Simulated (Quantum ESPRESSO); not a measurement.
Worked example: self-consistent single point of AgI (F-43m, 2 atoms in the cell) in Quantum ESPRESSO

Level of theory: PBE, PSlibrary PAW (PBE) pseudopotentials (plane waves; Quantum ESPRESSO).

Input as run:

```fortran
&CONTROL
 calculation = 'scf',
 prefix = 'agi',
 outdir = './work',
 pseudo_dir = './',
 tprnfor = .true.,
 tstress = .true.,
/
&SYSTEM
 ibrav = 2,
 celldm(1) = 12.2832198101,
 nat = 2,
 ntyp = 2,
 ecutwfc = 50,
 ecutrho = 300,
 occupations = 'smearing',
 smearing = 'fd',
 degauss = 0.0036749,
/
&ELECTRONS
 conv_thr = 1.0e-11,
 mixing_beta = 0.3,
/
ATOMIC_SPECIES
Ag   107.8682  Ag.pbe-n-kjpaw_psl.1.0.0.UPF
I    126.9045  I.pbe-n-kjpaw_psl.1.0.0.UPF
ATOMIC_POSITIONS {crystal}
Ag    0.0000000000    0.0000000000    0.0000000000
I     0.2500000000    0.2500000000    0.2500000000
K_POINTS {automatic}
9 9 9  0 0 0
```

The program printed (abridged):

```
     file Ag.pbe-n-kjpaw_psl.1.0.0.UPF: wavefunction(s)  5S 5P renormalized
     file I.pbe-n-kjpaw_psl.1.0.0.UPF: wavefunction(s)  5S renormalized
     G-vector sticks info
     --------------------
     sticks:   dense  smooth     PW     G-vecs:    dense   smooth      PW
     Sum        1555    1039    313                40677    22219    3647

     bravais-lattice index     =            2
     lattice parameter (alat)  =      12.2832  a.u.
     unit-cell volume          =     463.3153 (a.u.)^3
     number of atoms/cell      =            2
     number of atomic types    =            2
     number of electrons       =        18.00
     number of Kohn-Sham states=           13
     kinetic-energy cutoff     =      50.0000  Ry
     charge density cutoff     =     300.0000  Ry
     scf convergence threshold =      1.0E-11
     mixing beta               =       0.3000
     number of iterations used =            8  plain     mixing
     Exchange-correlation= SLA  PW   PBX  PBC
                           (   1   4   3   4   0   0   0)

     crystal axes: (cart. coord. in units of alat)
               a(1) = (  -0.500000   0.000000   0.500000 )
               a(2) = (   0.000000   0.500000   0.500000 )
               a(3) = (  -0.500000   0.500000   0.000000 )

     reciprocal axes: (cart. coord. in units 2 pi/alat)
               b(1) = ( -1.000000 -1.000000  1.000000 )
               b(2) = (  1.000000  1.000000  1.000000 )
               b(3) = ( -1.000000  1.000000 -1.000000 )

     ./Ag.pbe-n-kjpaw_psl.1.0.0.UPF
     Pseudo is Projector augmented-wave + core cor, Zval = 11.0
     Shape of augmentation charge: PSQ
     Using radial grid of 1237 points,  6 beta functions with:
     Q(r) pseudized with 0 coefficients

     ./I.pbe-n-kjpaw_psl.1.0.0.UPF
     Pseudo is Projector augmented-wave + core cor, Zval =  7.0
     Shape of augmentation charge: PSQ
     Using radial grid of 1247 points,  6 beta functions with:
     Q(r) pseudized with 0 coefficients

     atomic species   valence    mass     pseudopotential
     Ag               11.00   107.86820     Ag( 1.00)
     I                 7.00   126.90450     I ( 1.00)

     24 Sym. Ops. (no inversion) found

   Cartesian axes

     site n.     atom                  positions (alat units)
         1        Ag     tau(   1) = (   0.0000000   0.0000000   0.0000000  )
         2        I      tau(   2) = (  -0.2500000   0.2500000   0.2500000  )

     number of k points=    35  Fermi-Dirac smearing, width (Ry)=  0.0037
                       cart. coord. in units 2pi/alat
        k(    1) = (   0.0000000   0.0000000   0.0000000), wk =   0.0027435
        k(    2) = (  -0.1111111   0.1111111  -0.1111111), wk =   0.0219479
        k(    3) = (  -0.2222222   0.2222222  -0.2222222), wk =   0.0219479
   [... 32 lines left out ...]

     Dense  grid:    40677 G-vectors     FFT dimensions: (  48,  48,  48)

     Smooth grid:    22219 G-vectors     FFT dimensions: (  40,  40,  40)

     Initial potential from superposition of free atoms

     starting charge      17.9995, renormalised to      18.0000

     Self-consistent Calculation

     iteration #  1     ecut=    50.00 Ry     beta= 0.30
     Davidson diagonalization with overlap
     ethr =  1.00E-02,  avg # of iterations =  4.6

     Threshold (ethr) on eigenvalues was too large:
     Diagonalizing with lowered threshold

     Davidson diagonalization with overlap
     ethr =  1.56E-04,  avg # of iterations =  3.3

     total energy              =    -734.25035810 Ry
     estimated scf accuracy    <       0.02295412 Ry

     iteration #  2     ecut=    50.00 Ry     beta= 0.30
     Davidson diagonalization with overlap
     ethr =  1.28E-04,  avg # of iterations =  2.0

     total energy              =    -734.25303094 Ry
     estimated scf accuracy    <       0.00248268 Ry

     iteration #  3     ecut=    50.00 Ry     beta= 0.30
     Davidson diagonalization with overlap
     ethr =  1.38E-05,  avg # of iterations =  3.1

     total energy              =    -734.25320972 Ry
     estimated scf accuracy    <       0.00072163 Ry

   [... 7 blocks of this kind left out ...]

     iteration # 11     ecut=    50.00 Ry     beta= 0.30
     Davidson diagonalization with overlap
     ethr =  9.37E-13,  avg # of iterations =  2.7

     total energy              =    -734.25328743 Ry
     estimated scf accuracy    <          7.6E-11 Ry

     iteration # 12     ecut=    50.00 Ry     beta= 0.30
     Davidson diagonalization with overlap
     ethr =  4.22E-13,  avg # of iterations =  2.2

     End of self-consistent calculation

          k = 0.0000 0.0000 0.0000 (  2733 PWs)   bands (ev):

    -8.3682   0.2448   0.2448   0.2448   1.4009   1.4009   4.4455   4.4455
     4.4455   5.7750  10.2097  10.2097  10.2097

          k =-0.1111 0.1111-0.1111 (  2743 PWs)   bands (ev):

    -8.3363   0.2253   0.2663   0.2663   1.3979   1.3979   3.8734   4.3575
     4.3575   6.2984  10.0251  10.3516  10.3516

   [... 33 blocks of this kind left out ...]

     the Fermi energy is     5.1581 ev

!    total energy              =    -734.25328743 Ry
     estimated scf accuracy    <          1.3E-13 Ry
     smearing contrib. (-TS)   =      -0.00000000 Ry
     internal energy E=F+TS    =    -734.25328743 Ry

     The total energy is F=E-TS. E is the sum of the following terms:
     one-electron contribution =     -30.01217658 Ry
     hartree contribution      =      31.21961061 Ry
     xc contribution           =     -38.13285219 Ry
     ewald contribution        =     -73.50879541 Ry
     one-center paw contrib.   =    -623.81907385 Ry

     convergence has been achieved in  12 iterations

     Forces acting on atoms (cartesian axes, Ry/au):

     atom    1 type  1   force =     0.00000000    0.00000000    0.00000000
     atom    2 type  2   force =     0.00000000    0.00000000    0.00000000

     Total force =     0.000000     Total SCF correction =     0.000000

          total   stress  (Ry/bohr**3)                   (kbar)     P=       14.03
   0.00009535   0.00000000   0.00000000           14.03        0.00        0.00
   0.00000000   0.00009535  -0.00000000            0.00       14.03       -0.00
   0.00000000  -0.00000000   0.00009535            0.00       -0.00       14.03

   JOB DONE.
```

The run converged in 12 iterations.

The starting cell has typed, rounded lattice constants, without a prior relaxation at this level.

Cost on one core of a shared machine: roughly 40 s.
